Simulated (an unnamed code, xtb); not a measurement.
One start relaxed at several levels (xtb for GFN2-xTB, else the unnamed code in def2-TZVP; the unnamed code runs unrestricted): [C7]+, start arrangement: linear chain.

```xyz
7

C     -1.4025    -2.9730    -3.1294
C     -0.9350    -1.9820    -2.0862
C     -0.4675    -0.9910    -1.0431
C      0.0000     0.0000     0.0000
C      0.4675     0.9910     1.0431
C      0.9350     1.9820     2.0862
C      1.4025     2.9730     3.1294
```
Charge +1, spin multiplicity 2.

Bonds are judged by distance (1.2 times the sum of covalent radii, 1.32 for bridging hydrogen, 1.5 where pieces are held stiffly; atoms across a flat four-ring of two O, N, S or halogen bridges, and doubly bridged s-block atoms, are not joined).

The multiplicity alone is fixed; the levels may sit in different spatial states.

```
level        first stationary point  lowering from it (kcal/mol)                                        final structure  point group   C–C bonds (Å)  lowest mode (cm⁻¹)  rough cost (core-s, shared machine)
-----------  ----------------------  ---------------------------  -----------------------------------------------------  -----------  --------------  ------------------  -----------------------------------
GFN2-xTB                    minimum                          0.0  network as at the start; a linear chain C–C–C–C–C–C–C          D∞h  1.247 to 1.299                  76                                    -
PBE0-D3(BJ)                 minimum                          0.0                                                    [?]          [?]             [?]                  72                                 1000
```

Task: Estimate the withheld PBE0-D3(BJ) entries.

Result: 
- PBE0-D3(BJ), final structure: network as at the start; a bent chain C–C–C–C–C–C–C
- PBE0-D3(BJ), point group: C2h
- PBE0-D3(BJ), C–C bonds (Å): 1.275 to 1.306

The multiplicity was held at 2; other spin states were not compared, and one may lie lower.
GFN2-xTB: This xTB method has no spin polarisation; the multiplicity only sets the occupations.
PBE0-D3(BJ): Another start of this set ends 32.3 kcal/mol lower at this level (planar, 7 bonds (7 C with 2 neighbours); Cs).
PBE0-D3(BJ): The run left the line of its start without a push: numerical noise or an electronic solution of lower symmetry bent it.
PBE0-D3(BJ): <S²> is 1.01 against 0.75 for a pure state.
